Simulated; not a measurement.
**Ta2NO2 MXene bilayer (AB) in a perpendicular field**

Aim: how the Ta2NO2 MXene bilayer (AB) screens a field along its normal, and what the field does to its bands. A positive field points along +c.

Main program and level: unnamed code; plane-wave DFT, PBE-D4, built-in PAW.

## Step 1: Set-up

The cell holds 10 atoms: 4 O, 4 Ta and 2 N. Its edges and angles: a = 3.155 Å, b = 3.155 Å, c = 56.443 Å, α = 90.0°, β = 90.0°, γ = 120.0°. Regions: layer 1: Ta2NO2 MXene, 5 atoms (2 O, 2 Ta and 1 N); layer 2: Ta2NO2 MXene, 5 atoms (2 O, 2 Ta and 1 N). Vacuum lies along c.

## Step 2: Relaxation

The starting cell is a guess, so the in-plane lattice and the atoms are relaxed first, with the slab cut off from its images along the normal.

Contents of input.yaml:

```yaml
crystal:
  lattice:
    - [3.15458, 0.0, 0.0]
    - [-1.57729, 2.7319464183, 0.0]
    - [0.0, 0.0, 56.4433775456]
  atoms:
    - { symbol: O, position: [0.3333333333, 0.6666666667, 0.3871136163] }
    - { symbol: Ta, position: [0.6666666667, 0.3333333333, 0.4086596544], spin: 1.0 }
    - { symbol: "N", position: [0.0, 0.0, 0.4307120772] }
    - { symbol: Ta, position: [0.3333333333, 0.6666666667, 0.4527645], spin: 1.0 }
    - { symbol: O, position: [0.6666666667, 0.3333333333, 0.4743105381] }
    - { symbol: O, position: [0.6666666667, 0.3333333333, 0.5256894619] }
    - { symbol: Ta, position: [0.0, 0.0, 0.5472355], spin: -1.0 }
    - { symbol: "N", position: [0.3333333333, 0.6666666667, 0.5692879228] }
    - { symbol: Ta, position: [0.6666666667, 0.3333333333, 0.5913403456], spin: -1.0 }
    - { symbol: O, position: [0.0, 0.0, 0.6128863837] }
  periodic: [true, true, false]
magnetization:
  spin_polarized: true
kpoints:
  mp_grid: { grid: [12, 12, 1] }
hamiltonian:
  xc: pbe
  dispersion: d4
scf:
  occupations: { method: fermi_dirac, width: 0.05 }
  convergence: { dr2_threshold: 1.0e-09 }
relax:
  f_tol: 0.004
  max_steps: 90
  cell: {}
output:
  write_potential: true
  write_density: true
  volumetric_format: npy
```

The run is started by

```console
> dft run input.yaml --threads 4 --pin off --max-ram 12288MiB --backend cpu --events-out ev --progress --plain --runs-dir out
```

Numbers of over 12 decimals in the logs are rounded to 6 here.

Output:

```text
Warning: relax.cell: scf.convergence.dr2_threshold = 1e-9 eV is looser than the 1.93325916721e-10 eV advised for a relaxation that steers and ends on the stress (1e-10 eV for each atom of the cell: 10, times the square of relax.cell.stress_2d_tol = 0.05 N/m over 22.7 Å (the atoms' height at the walk's start and 5 Å past either face), 2.198e-2 GPa, over a crystal's default 0.05). What an SCF threshold leaves in a stress goes as its square root, and in the free energy as the threshold itself, and one threshold admits the most on a small cell: [figures from the program's tests cut] Set scf.convergence.dr2_threshold to 1.93325916721e-10 eV or tighter. [rest of the remark cut]
Engine: dft, x86_64-unknown-linux-gnu
Pseudopotentials: kind: paw
Pseudopotential: O, paw, valence charge 6, recommended cutoff 420 eV (normal), O.paw
Pseudopotential: Ta, paw, valence charge 13, recommended cutoff 420 eV (normal), Ta.paw
Pseudopotential: N, paw, valence charge 5, recommended cutoff 420 eV (normal), N.paw
Functional definition: PBE
  parameter kappa = 0.804
  parameter beta = 0.066725
  exchange = pbe_x(kappa = kappa, mu = beta*pi^2/3)
  correlation = pbe_c(beta = beta)
Crystal: 10 atoms, lattice volume = 486.437 Å³
Basis set: ecut = 420 eV, 9405 PW (Γ), exchange–correlation on 48×48×768 points (8 copies of the dense FFT grid, shifted against one another)
Bands: 55, of which v1, the nominal top of the filled ones, is band 43 counted from 1 (42 counted from 0)
Symmetry: 6 space group operations
Space group: P3m1 (ITA 156), of the structure as read, at distance tolerance 7.9e-5 Å
Magnetic group: BNS 164.87 (UNI 1317), of the structure as read, at distance tolerance 7.9e-5 Å
k-points: 19 of 144 (time reversal used)
Non-local potential: O, projectors of the file, l = 0: 2, l = 1: 2, l = 2: 1
Non-local potential: Ta, projectors of the file, l = 0: 3, l = 1: 2, l = 2: 2, l = 3: 1
Non-local potential: N, projectors of the file, l = 0: 2, l = 1: 2, l = 2: 1
PAW form: soft (Blöchl's): semilocal exchange-correlation on the pseudo side does not see the compensation charge
PAW one-centre angular grid: O, 110 points (default); XC on 64 Gauss nodes
PAW one-centre angular grid: Ta, 590 points (default); XC on 64 Gauss nodes
PAW one-centre angular grid: N, 110 points (default); XC on 64 Gauss nodes
Initial density: superposition of atomic densities (neutral atoms: chi_scale 0, normalization atom)
Starting moments: Σ|m| = 4 μB on 4 of 10 sites
Starting magnetic order: antiferromagnet; an inversion exchanges its spin sublattices: spin-degenerate at every k-point
Initial wavefunctions: pseudopotential atomic-orbital guess
Functional: x = pbe(κ = 0.804, μ = 0.219515), c = pbe(β = 0.066725)
SCF iter   1: F=—  HF=-42784.270571 eV  |F-HF|=—  |Δ(HF+E_count)|=         —  Δρ=4.03e-2 (↑4.03e-2 ↓4.03e-2)  dr2=3.77e1  dr2_m=3.18e-1  M=-0.000 μB ∫|m|=1.440 μB  β_m=0.30  ethr=3.10e-3  ⟨swp⟩=11.1  Hψ=13703  notcnv=0  defer=35
Mixer restart at iter 1: flushing history
preconditioner: auto → LDOS  [metal: Δε(μ)=0.028 eV  Ē_g=11.715 eV  σ=0.050 eV  W_gap=0.14  n_scr=36 (ndim 8)  ℏωp=12.4 eV  f_vac=0.721  D(μ)=2.96/eV (n_scr^D=18)]
spin=Collinear: LDOS preconditioning applied to the charge; magnetization (m = ρ↑ − ρ↓) channel mixes plain (no charge-response kernel on spin).
SCF iter   2: F=—  HF=-42777.437406 eV  |F-HF|=—  |Δ(HF+E_count)|=    6.83e0  Δρ=1.95e-2 (↑1.95e-2 ↓1.95e-2)  dr2=8.89e0  dr2_m=1.98e-1  M=0.000 μB ∫|m|=1.164 μB  β_m=0.44  ethr=3.10e-3  ⟨swp⟩=5.5  Hψ=6017  notcnv=0  defer=110
SCF iter   3: F=—  HF=-42775.705140 eV  |F-HF|=—  |Δ(HF+E_count)|=    1.73e0  Δρ=6.32e-3 (↑6.30e-3 ↓6.32e-3)  dr2=3.04e-1  dr2_m=5.03e-2  M=-0.000 μB ∫|m|=0.722 μB  β_m=0.59  ethr=3.10e-3  ⟨swp⟩=5.7  Hψ=5895  notcnv=0  defer=106
SCF iter   4: F=—  HF=-42775.864562 eV  |F-HF|=—  |Δ(HF+E_count)|=   1.59e-1  Δρ=1.87e-3 (↑1.87e-3 ↓1.86e-3)  dr2=3.35e-2  dr2_m=8.94e-3  M=0.000 μB ∫|m|=0.370 μB  β_m=0.64  ethr=3.53e-4  ⟨swp⟩=4.0  Hψ=5260  notcnv=0  defer=106
SCF iter   5: F=—  HF=-42775.901563 eV  |F-HF|=—  |Δ(HF+E_count)|=         —  Δρ=1.07e-3 (↑1.06e-3 ↓1.07e-3)  dr2=9.38e-4  dr2_m=4.78e-3  M=0.000 μB ∫|m|=0.126 μB  β_m=0.64  ethr=3.90e-5  ⟨swp⟩=3.4  Hψ=4821  notcnv=0  defer=108
SCF iter   6: F=—  HF=-42775.903361 eV  |F-HF|=—  |Δ(HF+E_count)|=   1.80e-3  Δρ=4.54e-4 (↑4.54e-4 ↓4.52e-4)  dr2=2.37e-4  dr2_m=8.40e-4  M=0.000 μB ∫|m|=0.059 μB  β_m=0.82  ethr=1.09e-6  ⟨swp⟩=3.8  Hψ=5270  notcnv=0  defer=113
SCF iter   7: F=—  HF=-42775.903877 eV  |F-HF|=—  |Δ(HF+E_count)|=   5.17e-4  Δρ=7.40e-5 (↑6.93e-5 ↓7.40e-5)  dr2=1.82e-5  dr2_m=1.79e-5  M=0.000 μB ∫|m|=0.009 μB  β_m=0.83  ethr=2.75e-7  ⟨swp⟩=3.4  Hψ=4921  notcnv=0  defer=116
SCF iter   8: F=—  HF=-42775.903882 eV  |F-HF|=—  |Δ(HF+E_count)|=   5.06e-6  Δρ=2.27e-5 (↑2.27e-5 ↓2.11e-5)  dr2=3.81e-6  dr2_m=1.39e-6  M=-0.000 μB ∫|m|=0.002 μB  β_m=0.83  ethr=2.12e-8  ⟨swp⟩=4.1  Hψ=5518  notcnv=0  defer=112
SCF iter   9: F=—  HF=-42775.903884 eV  |F-HF|=—  |Δ(HF+E_count)|=   1.73e-6  Δρ=6.62e-6 (↑6.60e-6 ↓6.62e-6)  dr2=2.62e-7  dr2_m=1.20e-7  M=-0.000 μB ∫|m|=0.000 μB  β_m=0.81  ethr=4.43e-9  ⟨swp⟩=3.2  Hψ=4625  notcnv=0  defer=112
SCF iter  10: F=—  HF=-42775.903884 eV  |F-HF|=—  |Δ(HF+E_count)|=   3.29e-8  Δρ=2.30e-6 (↑2.30e-6 ↓2.26e-6)  dr2=3.18e-8  dr2_m=1.35e-8  M=-0.000 μB ∫|m|=0.000 μB  β_m=0.79  ethr=3.05e-10  ⟨swp⟩=3.4  Hψ=5012  notcnv=0  defer=112
SCF iter  11: F=—  HF=-42775.903884 eV  |F-HF|=—  |Δ(HF+E_count)|=   1.26e-7  Δρ=5.25e-7 (↑5.23e-7 ↓5.25e-7)  dr2=1.65e-9  dr2_m=5.65e-10  M=-0.000 μB ∫|m|=0.000 μB  β_m=0.79  ethr=3.70e-11  ⟨swp⟩=3.5  Hψ=4939  notcnv=0  defer=112
SCF iter  12: F=-42775.903884 eV  HF=-42775.903884 eV  |F-HF|=2.51e-9  |Δ(HF+E_count)|=   3.60e-8  Δρ=1.64e-7 (↑1.60e-7 ↓1.64e-7)  dr2=1.41e-10  dr2_m=6.47e-11  M=-0.000 μB ∫|m|=0.000 μB  ethr=1.16e-12  ⟨swp⟩=10.1  Hψ=18927  notcnv=0
WARN: the starting moments were not kept: the SCF closed with an absolute magnetisation of 1.6e-5 μB, where they sum to 4 μB in size (4 sites). That is at most 0.1 of that sum. Measured as dr2_m measures the in/out step, that magnetisation stands 1.7e-11 eV from none, at or under the dr2_threshold of 1.0e-9 eV: it is no larger than a step whose dr2_m would equal this threshold. The system may hold no moment; this SCF [...]
SCF 1 converged in 12 iterations: F = -42775.903884 eV  dr2 = 1.41e-10
  greatest PAW one-centre occupation: 0.999 electrons in one spin orbital (limit 2), on the Ta atom at site 6 (counted from 0), in its partial waves of l = 0
[...]
relax step   8: F+E_penalty+E_count = -42776.90223180 eV  Δ(F+E_penalty+E_count) = +2.109e-6 eV  max|allowed force component| = 1.237e-3 eV/Å  Δτ_max = 0.0002 Å  P = -0.002 N/m  Ω = 476.168 Å³  energy of the carried Pulay correction = +3.088e-4 eV  fix = [c, alpha, beta]  reactions: c -0.000 N/m  (5 SCF iters, accepted)
iter 1 solved again at ethr=5.13e-7 eV; its pass at ethr=3.10e-3 eV (dr2=4.41e-4 eV) is discarded
SCF iter   1: F=—  HF=-42776.901848 eV  |F-HF|=—  |Δ(HF+E_count)|=         —  Δρ=1.69e-6 (↑1.69e-6 ↓1.69e-6)  dr2=1.73e-8  dr2_m=1.02e-12  M=0.000 μB ∫|m|=0.000 μB  β_m=0.65  ethr=5.13e-7  ⟨swp⟩=7.2  Hψ=25300  notcnv=0
eigensolver tolerance schedule: the retry pair's looser diagonalisation over-reported the residual by 25573.99 of it (diagonalisation noise at an unbounded share of the residual, at the tolerance the schedule requests for it); recorded, not acted on — ethr = c·dr2/N_el stays at c = 1.0e-1
spin=Collinear: LDOS preconditioning applied to the charge; magnetization (m = ρ↑ − ρ↓) channel mixes plain (no charge-response kernel on spin).
SCF iter   2: F=—  HF=-42776.901876 eV  |F-HF|=—  |Δ(HF+E_count)|=   2.77e-5  Δρ=8.27e-7 (↑8.27e-7 ↓8.27e-7)  dr2=1.09e-8  dr2_m=2.32e-13  M=0.000 μB ∫|m|=0.000 μB  β_m=0.40  ethr=2.01e-11  ⟨swp⟩=8.2  Hψ=11003  notcnv=0
SCF iter   3: F=—  HF=-42776.901876 eV  |F-HF|=—  |Δ(HF+E_count)|=   3.00e-9  Δρ=6.04e-7 (↑6.04e-7 ↓6.03e-7)  dr2=2.95e-9  dr2_m=1.94e-13  M=0.000 μB ∫|m|=0.000 μB  β_m=0.70  ethr=1.26e-11  ⟨swp⟩=2.5  Hψ=3056  notcnv=0
SCF iter   4: F=—  HF=-42776.901876 eV  |F-HF|=—  |Δ(HF+E_count)|=  6.98e-10  Δρ=2.82e-7 (↑2.82e-7 ↓2.82e-7)  dr2=1.82e-9  dr2_m=6.28e-15  M=-0.000 μB ∫|m|=0.000 μB  β_m=0.63  ethr=3.43e-12  ⟨swp⟩=4.6  Hψ=5793  notcnv=0
SCF iter   5: F=-42776.901876 eV  HF=-42776.901876 eV  |F-HF|=5.09e-10  |Δ(HF+E_count)|=   1.14e-9  Δρ=1.34e-7 (↑1.34e-7 ↓1.34e-7)  dr2=4.19e-10  dr2_m=3.38e-15  M=-0.000 μB ∫|m|=0.000 μB  ethr=1.16e-12  ⟨swp⟩=18.0  Hψ=19358  notcnv=0
the starting moments were not kept: the SCF closed with an absolute magnetisation of 1.0e-7 μB, where they sum to 4 μB in size (4 sites). That is at most 0.1 of that sum. Measured as dr2_m measures the in/out step, that magnetisation stands 7.6e-16 eV from none, at or under the dr2_threshold of 1.0e-9 eV: it is no larger than a step whose dr2_m would equal this threshold.
SCF 9 converged in 5 iterations: F = -42776.901876 eV  dr2 = 4.19e-10
relax step   9: F+E_penalty+E_count = -42776.90187581 eV  Δ(F+E_penalty+E_count) = +3.560e-4 eV  max|allowed force component| = 1.238e-3 eV/Å  Δτ_max = 0.0000 Å  P = -0.006 N/m  Ω = 476.168 Å³  fix = [c, alpha, beta]  reactions: c -0.000 N/m  stress off target by 6.18e-3 N/m on what of the cell is left free  SCF on the basis re-selected at this cell (its energy is not comparable with the rows above)  (5 SCF iters)
basis re-selected at this cell: Δ(F+E_penalty+E_count) = +3.560e-4 eV, ΔP = -0.004 N/m vs the last step (what re-selecting the basis moved, of the pressure what is left beyond the Pulay correction that the steps carried, after the strain that the cell walked since its last selection, with what the two solves' SCF thresholds leave and, on support functions, any second-order correction that the steps lacked; it is no m [...]
WARN: The output density's exchange-correlation potential varies sharply where the density is thin. Do not read a vacuum level from v_tot or v_xc, or from such a field of the output density. On a cell that repeats whose density bears no net charge and no dipole along the vacuum's axis use v_es (v_loc + v_h of the components); under efield.dipole_correction with no amplitude use v_es + v_field, which holds any externa [...]
SCF converged after 5 iterations
Magnetization: -0.0000 μB (43.0000 up, 43.0000 down)
Absolute magnetization: 0.0000 μB (∫|ρ↑−ρ↓|, with the PAW one-centre terms)
Spin contamination: 0.0000 ħ² per cell (⟨S²⟩ above its minimum at these occupations)
Per-site moments (μB) at R_I (Å): [(-2.0483112251448368e-9, 0.867478), (6.567142403173657e-9, 0.867478), (-3.931412383089829e-9, 0.890846), (1.4482901406207457e-9, 0.867139), (8.772052614332152e-9, 0.867139), (-9.548854854256978e-9, 0.867139), (-1.7905891883433016e-9, 0.867139), (4.701106464436727e-9, 0.890846), (-8.580679447768082e-9, 0.867478), (1.111923609616986e-9, 0.867478)]
Free energy (F): -42776.901876 eV
Harris-Foulkes:  -42776.901876 eV  (|F-HF|=5.09e-10)
Internal energy: -42776.871077 eV  (E = F + TS)
E sigma→0 (E₀):  -42776.886476 eV
Entropy (-TS):   -0.030799 eV (-3.080 meV/atom)
Fermi energy:    -5.212183 eV
--- Per-component energies (eV) ---
  E_band       = -2329.857878
  E_kinetic    = 2434.699918
  E_local      = -748731.939683  (includes V_loc(G=0)·N_el)
  E_nonlocal   = 340.246699
  E_hartree    = 372805.551700
  E_xc         = -1292.430637
  E_vxc        = -1350.027975  (∫ρ·V_xc dr)
  E_paw        = -34474.001992  (= ΣΔE_a)
  E_vpaw       = -633.954566  (= ΣTr[D̂ρ^β])
  E_aug_tail   = 0.010703  (compensation charges beyond the density's cutoff)
  E_ewald      = 366142.985581
  E_disp       = -1.993364  (pairwise vdW)
  E_smearing   = -0.030799  (= −TS)
  E_closure    = 0.000000  (closes the sum)
  Σ components = -42776.901876   (vs F -42776.901876, Δ=0.00e0)
--- Forces (eV/Å), atoms counted from 1 ---
  atom   1  O      0.00000000     0.00000000    -0.00008713
  atom   2  Ta    -0.00000000     0.00000000    -0.00005965
  atom   3  N      0.00000000    -0.00000000     0.00123806
  atom   4  Ta    -0.00000000    -0.00000000    -0.00113238
  atom   5  O      0.00000000    -0.00000000     0.00005116
  atom   6  O      0.00000000     0.00000000    -0.00005120
  atom   7  Ta    -0.00000000     0.00000000     0.00113399
  atom   8  N     -0.00000000    -0.00000000    -0.00123832
  atom   9  Ta     0.00000000    -0.00000000     0.00005878
  atom  10  O     -0.00000000    -0.00000000     0.00008623
  max |Σ_I F_I| component: 4.56e-7 eV/Å
--- 2D stress c σ (N/m, compression-positive) ---
       -0.006177       0.000000       0.000000
        0.000000      -0.006177      -0.000000
        0.000000      -0.000000      -0.000000
  P = ½ c Tr σ = -0.0062 N/m
--- Band table (eV; the first three rows and the last of 38) ---
  k-point 0 ↑: bands = [... 39 lower, -9.0867, -6.4931, -6.4931, -6.4926, -6.4926, -5.6415, -5.6100, -3.8427, ... 8 higher]
  k-point 1 ↑: bands = [... 39 lower, -8.9468, -6.4867, -6.4711, -6.1989, -6.1964, -5.6016, -5.5716, -3.7543, ... 8 higher]
  k-point 2 ↑: bands = [... 39 lower, -8.9129, -6.8038, -6.7590, -5.5950, -5.5911, -5.2413, -5.2049, -3.5841, ... 8 higher]
  k-point 18 ↓: bands = [... 39 lower, -9.9264, -5.1803, -5.1731, -5.1731, -5.1508, -5.1508, -5.1116, -2.7425, ... 8 higher]
  the weakly bound empty levels are not read free of the cell's end (no_gap_told)
--- Relaxed structure (7 steps of the walk, 7 accepted, 2 SCFs on fresh bases) ---
  F+E_penalty+E_count = -42776.90187581 eV   max|allowed force component| = 1.238e-3 eV/Å   (the final SCF, on the basis selected at the relaxed cell)
  cell:  # Å, volume = 476.1678 Å³
    - [3.121104, 0.0, 0]
    - [-1.560552, 2.702955, 0]
    - [0, 0, 56.4433775456]
  atoms:
    - { symbol: O, position: [0.333333, 0.666667, 0.392293] }
    - { symbol: Ta, position: [0.666667, 0.333333, 0.411501] }
    - { symbol: N, position: [-1.776356839519804e-17, -2.220446049258391e-17, 0.432590] }
    - { symbol: Ta, position: [0.333333, 0.666667, 0.453680] }
    - { symbol: O, position: [0.666667, 0.333333, 0.472860] }
    - { symbol: O, position: [0.666667, 0.333333, 0.527140] }
    - { symbol: Ta, position: [-1.776356839519804e-17, -2.220446049258391e-17, 0.546320] }
    - { symbol: N, position: [0.333333, 0.666667, 0.567410] }
    - { symbol: Ta, position: [0.666667, 0.333333, 0.588499] }
    - { symbol: O, position: [-1.776356839519804e-17, -2.220446049258391e-17, 0.607707] }
```

The job ended after 6.9 min (4 threads of Intel Xeon Platinum 8259CL at 2.50GHz (Skylake/Cascade Lake), shared host; peak memory 1.6 GiB).

The steps of the relaxation:

```
step  energy less that of the first step (eV)  largest force component (eV/Å)  volume (Å³)
   1                                   0.0000                          2.3508       486.44
   2                                  -0.9990                          0.1098       477.00
   3                                  -1.0058                          0.0644       475.58
   4                                  -1.0062                          0.0174       476.39
   5                                  -1.0062                          0.0039       476.49
  6*                                  -0.9980                          0.0042       476.49
   7                                  -0.9984                          0.0053       476.16
   8                                  -0.9983                          0.0012       476.17
  9*                                  -0.9980                          0.0012       476.17
```

Relaxation steps marked * repeat the geometry before them on a plane-wave basis chosen anew for their cell, so energy and pressure can jump there.

The run keeps the 6 symmetry operations that it works with, so distortions that break them were not tested.

```
cell as run  before  after  change
      a (Å)   3.155  3.121  -1.1 %
      b (Å)   3.155  3.121  -1.1 %
```

The atoms that moved most (Å, along periodic axes as changes of fractional coordinates times the final cell, across vacuum about the mean position):

```
atom     dx     dy      dz  length
 O10  0.000  0.000  -0.292   0.292
  O1  0.000  0.000   0.292   0.292
 Ta9  0.000  0.000  -0.160   0.160
 Ta2  0.000  0.000   0.160   0.160
  N8  0.000  0.000  -0.106   0.106
  N3  0.000  0.000   0.106   0.106
  O6  0.000  0.000   0.082   0.082
  O5  0.000  0.000  -0.082   0.082
```

This step gave:

```yaml
energy_at_zero_smearing: -42776.8865 eV
```

The lattice constant a goes from 3.155 to 3.121 Å.

(Part 1 of 4 ends here.)

[Logs are printed without paths, hosts, clocks, repeated set-up lines and the standing remarks that a program may print on its own settings, such as how far it seeks lower states.]

[Hosts, paths, dates, database ids (printed as entryN), source tags and the programs' standing remarks are cut or masked in the printed files.]

[Maps of the electrostatic potential energy from the program leave out the sawtooth potential of an applied field or a dipole correction, so their vacuum need not be flat; planar profiles and work functions include it.]
